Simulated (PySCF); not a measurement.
Gas-phase reaction: 2 CH₂NH + 2 (CH₃)₂SiH₂ ⇌ 2 H₃SiN(CH₃)₂ + C₂H₂ (acetylene) + 2 H

Method: PySCF energies (xtb for GFN2) plus ideal-gas RRHO corrections (1 bar). † marks an energy on the PBE0/def2-TZVP geometry and frequencies; other levels use their own. 6-31G* has spherical d functions here. Open shells (unrestricted): H (multiplicity 2); the rest are closed-shell singlets. GFN2 has no spin-polarisation term. CH₂NH: computed as isolated molecules; such fragments, hydroxides, amides, oligomers or adducts are transient or little studied in the gas.

```
level               ΔH°(298 K), kJ
------------------  --------------
BLYP/def2-TZVP†                  …
GFN2-xTB                       339
HF/6-31G*                        …
PBE/def2-SVP                     …
PBE/def2-TZVP†                 623
PBE0/def2-SVP†                 602
r2SCAN/def2-TZVP†              625
ωB97X-V/def2-TZVP†               …
```

### Question
Complete the blanks.

### Answer

- BLYP/def2-TZVP†, ΔH°(298 K), kJ: 637
- HF/6-31G*, ΔH°(298 K), kJ: 514
- PBE/def2-SVP, ΔH°(298 K), kJ: 602
- ωB97X-V/def2-TZVP†, ΔH°(298 K), kJ: 611
